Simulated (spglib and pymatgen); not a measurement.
## RbAs$_{4}$H$_{3}$O$_{12}$ structure problem

```yaml
crystal:
  lattice:
    - [5.18406, 0.00000, 0.00000]
    - [-0.65242, 7.00695, 0.00000]
    - [-0.67686, -3.55380, 6.91215]
  atoms:
    - { symbol: Rb, position: [0.00180, 0.00410, 0.99900] }
    - { symbol: H, position: [0.49130, 0.05380, 0.70450] }
    - { symbol: H, position: [0.50490, 0.94410, 0.29460] }
    - { symbol: H, position: [0.98040, 0.52150, 0.01800] }
    - { symbol: As, position: [0.84300, 0.63680, 0.31870] }
    - { symbol: As, position: [0.15100, 0.36150, 0.69020] }
    - { symbol: As, position: [0.39970, 0.68940, 0.56830] }
    - { symbol: As, position: [0.59630, 0.30780, 0.43530] }
    - { symbol: O, position: [0.89230, 0.65260, 0.11380] }
    - { symbol: O, position: [0.09570, 0.35090, 0.89170] }
    - { symbol: O, position: [0.77310, 0.37190, 0.26160] }
    - { symbol: O, position: [0.22470, 0.62560, 0.73820] }
    - { symbol: O, position: [0.57970, 0.76540, 0.39380] }
    - { symbol: O, position: [0.41780, 0.23600, 0.60810] }
    - { symbol: O, position: [0.31030, 0.41500, 0.37860] }
    - { symbol: O, position: [0.69040, 0.58560, 0.62100] }
    - { symbol: O, position: [0.10950, 0.78020, 0.49040] }
    - { symbol: O, position: [0.88990, 0.21990, 0.50900] }
    - { symbol: O, position: [0.49990, 0.95050, 0.75700] }
    - { symbol: O, position: [0.49550, 0.04850, 0.24350] }
```

Question: Give it as an XYZ file.

Answer: 
```xyz
20
Lattice="5.1841 0.0000 0.0000 -0.6524 7.0070 0.0000 -0.6769 -3.5538 6.9121" Properties=species:S:1:pos:R:3 pbc="T T T"
Rb    -0.6695    -3.5215     6.9052
H      2.0350    -2.1267     4.8696
H      1.8021     5.5683     2.0363
H      4.7300     3.5902     0.1244
As     3.7390     3.3294     2.2029
As     0.0798     0.0802     4.7708
As     1.2376     2.8110     3.9282
As     2.5958     0.6098     3.0089
O      4.1229     4.1683     0.7866
O     -0.3364    -0.7102     6.1636
O      3.5881     1.6762     1.8082
O      0.2570     1.7601     5.1025
O      2.2393     3.9636     2.7220
O      1.6003    -0.5074     4.2033
O      1.0816     1.5624     2.6169
O      2.7767     1.8964     4.2924
O     -0.2733     3.7240     3.3897
O      4.1253    -0.2681     3.5183
O      1.4590     3.9699     5.2325
O      2.3722    -0.5255     1.6831
```

Structure: Materials Project mp-1219627, relaxed with DFT. (spglib and pymatgen; tolerance 0.01 Å.)
